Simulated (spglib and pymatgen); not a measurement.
```cif
data_Ge2Ho4Si2
_chemical_formula_sum 'Ho4 Si2 Ge2'
_space_group_name_H-M_alt 'Amm2'
_space_group_IT_number 38
_space_group_name_Hall 'A 2 -2'
_cell_length_a 3.86374
_cell_length_b 4.24513
_cell_length_c 10.54222
_cell_angle_alpha 90.000
_cell_angle_beta 90.000
_cell_angle_gamma 90.000
loop_
_space_group_symop_operation_xyz
  'x, y, z'
  '-x, -y, z'
  '-x, y, z'
  'x, -y, z'
  'x, y+1/2, z+1/2'
  '-x, -y+1/2, z+1/2'
  '-x, y+1/2, z+1/2'
  'x, -y+1/2, z+1/2'
loop_
_atom_site_label
_atom_site_type_symbol
_atom_site_symmetry_multiplicity
_atom_site_Wyckoff_symbol
_atom_site_fract_x
_atom_site_fract_y
_atom_site_fract_z
_atom_site_occupancy
Ho1 Ho 2 a 0.00000 0.00000 0.86086 1
Ho2 Ho 2 b 0.50000 0.50000 0.64026 1
Si1 Si 2 b 0.50000 0.50000 0.91842 1
Ge1 Ge 2 a 0.00000 0.00000 0.58047 1
```

Q: Compute the powder pattern for Cu Kα1 radiation (λ = 1.54056 Å).

A: Simulated powder pattern, Cu Kα1, λ = 1.54056 Å (kinematic, ideal powder, no thermal factors, no anomalous dispersion; the 30 strongest lines at most, above 1 %, up to 2θ = 90°):

```csv
2θ (°),d (Å),I/Imax (%),hkl
22.56,3.938,18,(011)
28.62,3.116,40,(102)
32.44,2.758,100,(111)
33.06,2.707,45,(013)
33.99,2.636,30,(004)
40.66,2.217,40,(113)
41.44,2.177,12,(104)
42.56,2.123,24,(020)
47.00,1.932,18,(200)
52.09,1.754,16,(122)
52.73,1.734,4.2,(211)
54.00,1.697,17,(115)
55.54,1.653,15,(024)
57.58,1.599,9.1,(106)
58.66,1.572,18,(213)
59.26,1.558,12,(204)
60.90,1.520,7.9,(124)
65.25,1.429,13,(220)
65.73,1.419,12,(017)
71.51,1.318,10,(131)
71.86,1.313,4.8,(033)
74.17,1.277,8.6,(126)
75.65,1.256,12,(224)
76.00,1.251,2.7,(302)
76.28,1.247,4.2,(108)
76.60,1.243,6.2,(133)
77.99,1.224,8.1,(311)
82.96,1.163,5.1,(313)
84.66,1.144,13,(217)
86.51,1.124,4.6,(135)
```

The structure is the DFT-relaxed one (GGA, GGA+U or r2SCAN) of Materials Project entry mp-1223968. (spglib and pymatgen; tolerance 0.01 Å.)
